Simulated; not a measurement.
A user runs the unnamed code on Mn2CuS4 (P1, 14 atoms in the cell) and asks whether the run is sound. The aim is a self-consistent single point with DFT, PBE, plane waves, default PAW files.

The input file:

Input for the unnamed code:
```yaml
# Mn2CuS4
crystal:
  lattice:
    - [0.00000000, 4.87606300, 4.87606300]
    - [4.87606300, 0.00000000, 4.87606300]
    - [4.87606300, 4.87606300, 0.00000000]
  atoms:
    - { symbol: Mn, position: [0.12706800, 0.12696000, 0.12690100], spin: 4.0 }
    - { symbol: Mn, position: [0.62068700, 0.12211400, 0.12638200], spin: 4.0 }
    - { symbol: Mn, position: [0.11704400, 0.63200100, 0.12711100], spin: 4.0 }
    - { symbol: Mn, position: [0.12923400, 0.11381900, 0.63059000], spin: 4.0 }
    - { symbol: Cu, position: [0.75468900, 0.75443000, 0.74219200] }
    - { symbol: Cu, position: [0.50571200, 0.50891300, 0.50066300] }
    - { symbol: S, position: [0.36381900, 0.35109300, 0.35544300] }
    - { symbol: S, position: [0.91144200, 0.36080700, 0.35938100] }
    - { symbol: S, position: [0.36226200, 0.91408500, 0.36745300] }
    - { symbol: S, position: [0.35969700, 0.36453500, 0.91280600] }
    - { symbol: S, position: [0.88686200, 0.88436500, 0.88799000] }
    - { symbol: S, position: [0.34153600, 0.88440400, 0.89197700] }
    - { symbol: S, position: [0.88438300, 0.33906100, 0.88891300] }
    - { symbol: S, position: [0.88556500, 0.89341100, 0.33219800] }
basis:
  ecutwfc: 105.0
kpoints:
  mp_grid: { grid: [2, 2, 2] }
hamiltonian:
  xc: pbe
  pseudopotentials: { kind: paw }
magnetization:
  spin_polarized: true
scf:
  occupations: { method: methfessel_paxton, width: 0.2 }
output:
  forces: true
  eigenvalues: true
  stress: true
```

Output, abridged:

```
WARN basis.ecutwfc = 105 eV is below the records' recommended cutoff, and the density's cutoff is lower with it unless basis.ecutrho_ratio is high enough to …
WARN dft: RAYON_NUM_THREADS=1 ignored (pool sized by the plan → 1); use --threads N
Pseudopotentials: kind: paw
Pseudopotential: Mn, paw, valence charge 15
Pseudopotential: Cu, paw, valence charge 19
Pseudopotential: S, paw, valence charge 6
Crystal: 14 atoms, lattice volume = 231.866 Å³
Basis set: ecut = 105 eV, 537 PW (Γ), exchange–correlation on 48×48×48 points (8 copies of the dense FFT grid, shifted against one another)
Bands: 98, of which v1, the nominal top of the filled ones, is band 73 counted from 1 (72 counted from 0)
Symmetry: 1 space group operations
Space group: P1 (ITA 1), of the structure as read, at distance tolerance 6.1e-5 Å
Magnetic group: BNS 1.1 (UNI 1), of the structure as read, at distance tolerance 6.1e-5 Å
k-points: 8
Initial density: superposition of atomic densities (chi_scale 0.1, normalization cell, long waves kept (reshape's long-wave potential 0.10 eV rms))
Starting moments: Σ|m| = 16 μB on 4 of 14 sites
Initial wavefunctions: pseudopotential atomic-orbital guess
Eigensolver: davidson
Functional: x = pbe(κ = 0.804, μ = 0.2195149727645171), c = pbe(β = 0.06672455060314922)
SCF iter   1: F=—  HF=-35240.388277 eV  |F-HF|=—  |Δ(HF+E_count)|=         —  Δρ=7.44e-1 (↑7.44e-1 ↓5.77e-1)  dr2=2.75e3  dr2_m=6.66e1  M=0.716 μB ∫|m|=3.564 μB  β_m=0.30  ethr=3.10e-3  ⟨swp⟩=10.3  Hψ=7350  notcnv=0
Mixer restart at iter 1: flushing history
all-band conjugate gradients solve this SCF's bands
preconditioner: auto → Kerker (q_TF=auto, 2.526 Å⁻¹)
   [... lines left out ...]
SCF iter  21: F=—  HF=-34232.955871 eV  |F-HF|=—  |Δ(HF+E_count)|=  7.79e-10  S|Δr|=    0.00e0  Δρ=9.46e-7 (↑9.46e-7 ↓8.07e-7)  dr2=1.20e-8  dr2_m=4.44e-10  M=-0.000 μB ∫|m|=0.000 μB  β_m=0.94  ethr=6.85e-11  ⟨swp⟩=16.1  Hψ=7583  notcnv=0
SCF iter  22: F=-34232.955871 eV  HF=-34232.955871 eV  |F-HF|=8.59e-10  |Δ(HF+E_count)|=  6.69e-10  S|Δr|=    0.00e0  Δρ=3.05e-7 (↑3.05e-7 ↓2.84e-7)  dr2=1.92e-9  dr2_m=1.26e-11  M=-0.000 μB ∫|m|=0.000 μB  ethr=8.21e-12  ⟨swp⟩=2.0  Hψ=2699  notcnv=0
SCF 1 converged in 22 iterations: F = -34232.955871 eV  dr2 = 1.92e-9
WARN: the starting moments were not kept: the SCF closed with an absolute magnetisation of 2.2e-5 μB, where they sum to 16 μB in size (4 sites) …
   [... lines left out ...]
Absolute magnetization: 0.0000 μB (∫|ρ↑−ρ↓|, with the PAW one-centre terms)
Free energy (F): -34232.955871 eV
Fermi energy:    11.236835 eV
   [... lines left out ...]
  atom  14  S      3.43913976     3.61025942    -3.40498757
--- Stress (GPa, compression-positive) ---
      -41.481304      -0.669189       0.516900
       -0.669189     -41.519233       0.642602
        0.516900       0.642602     -42.708360
  P = ⅓ Tr σ = -41.9030 GPa (-419.030 kbar)
  The stress holds the Pulay correction. Without it, at fixed plane waves, as pw.x and ABINIT print it: P = -3074.9189 GPa
```

Task: Can these results be used? Check the input.

Result: The run is not sound. The fault is a basis or grid far too coarse for these potentials. Far below the cutoff that the potentials were made for, the basis cannot represent the orbitals near the nuclei, and energies, forces and above all the stress go wrong. To fix it, restore the cutoff that the potentials need and check convergence. The run converged in 22 iterations without an error; against the sound input the free energy goes up by 131 eV/atom, the pressure goes from 0.64 to -41.90 GPa, the largest force goes from 1.890 to 9.212 eV/Å and the size of the net moment goes from 0.70 to 0.00 μB/atom. At a fixed set of plane waves, without the program's Pulay estimate, the pressure is -3074.92 GPa against 0.60 GPa.

The sound input it was made from differs as follows (other fixes are possible):
```diff
-  ecutwfc: 105.0
+  ecutwfc: 30.9 Ry
-  occupations: { method: methfessel_paxton, width: 0.2 }
+  occupations: { method: methfessel_paxton, width: 0.0147 Ry }
```

With that input, the run converged in 26 iterations: free energy E − TS (on the zero of these files) -36069.7176 eV; Fermi level (on the code's own zero) 9.82 eV; pressure 0.64 GPa; largest force (vector length) 1.890 eV/Å; size of the cell's spin moment 9.86 μB (DFT, PBE, plane waves, default PAW files).

On the sound input: the starting cell was generated: these elements placed on a structure prototype, without a prior relaxation; it need not be a known phase or ordering of this composition. Its atoms were displaced at random. The magnetic order is the one reached from the typed start; others were not searched systematically. Forces in this geometry exceed 1 eV/Å. The unnamed code's pressure includes its estimate of the finite-basis (Pulay) stress. Without a gap this mesh is coarse (it stands for a supercell whose shortest vector is 14 Å).
